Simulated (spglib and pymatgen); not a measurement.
Space group P3 (No. 143); a = b = 10.2523 Å, c = 5.7949 Å, α = β = 90.00°, γ = 120.00°

```
atom  site  symmetry       x       y       z
----  ----  --------  ------  ------  ------
Nd      3d         1  0.2323  0.3575  0.2436
Nd      3d         1  0.3590  0.1264  0.7522
Ge      1b       3..  0.3333  0.6667  0.8276
Ge      1c       3..  0.6667  0.3333  0.3362
Ge      1a       3..  0.0000  0.0000  0.4859
S       3d         1  0.1070  0.5195  0.9826
S       3d         1  0.5872  0.1066  0.4889
S       1b       3..  0.3333  0.6667  0.4524
S       1c       3..  0.6667  0.3333  0.9602
S       3d         1  0.1627  0.2534  0.7244
S       3d         1  0.2561  0.0892  0.2352
```

Problem. List the spots of the zero-order Laue zone for the beam along [100].

Solution. one of each Friedel pair, out to 0.48 1/Å (kinematic intensities, thin crystal, no double diffraction; above 0.5 % of the strongest):

```json
[
 {"hkl": "001", "g (1/Å)": "0.173", "d (Å)": "5.795", "I (%)": "1.6"},
 {"hkl": "011", "g (1/Å)": "0.206", "d (Å)": "4.853", "I (%)": "3.8"},
 {"hkl": "0 1 -1", "g (1/Å)": "0.206", "d (Å)": "4.853", "I (%)": "17"},
 {"hkl": "020", "g (1/Å)": "0.225", "d (Å)": "4.439", "I (%)": "31"},
 {"hkl": "021", "g (1/Å)": "0.284", "d (Å)": "3.524", "I (%)": "36"},
 {"hkl": "0 2 -1", "g (1/Å)": "0.284", "d (Å)": "3.524", "I (%)": "71"},
 {"hkl": "002", "g (1/Å)": "0.345", "d (Å)": "2.897", "I (%)": "90"},
 {"hkl": "012", "g (1/Å)": "0.363", "d (Å)": "2.755", "I (%)": "13"},
 {"hkl": "0 1 -2", "g (1/Å)": "0.363", "d (Å)": "2.755", "I (%)": "14"},
 {"hkl": "031", "g (1/Å)": "0.379", "d (Å)": "2.636", "I (%)": "47"},
 {"hkl": "0 3 -1", "g (1/Å)": "0.379", "d (Å)": "2.636", "I (%)": "30"},
 {"hkl": "022", "g (1/Å)": "0.412", "d (Å)": "2.426", "I (%)": "71"},
 {"hkl": "0 2 -2", "g (1/Å)": "0.412", "d (Å)": "2.426", "I (%)": "54"},
 {"hkl": "040", "g (1/Å)": "0.451", "d (Å)": "2.220", "I (%)": "20"},
 {"hkl": "041", "g (1/Å)": "0.482", "d (Å)": "2.073", "I (%)": "15"},
 {"hkl": "0 4 -1", "g (1/Å)": "0.482", "d (Å)": "2.073", "I (%)": "5.5"}
]
```

The structure is the DFT-relaxed one (GGA, GGA+U or r2SCAN) of Materials Project entry mp-1220256. (spglib and pymatgen; tolerance 0.01 Å.)
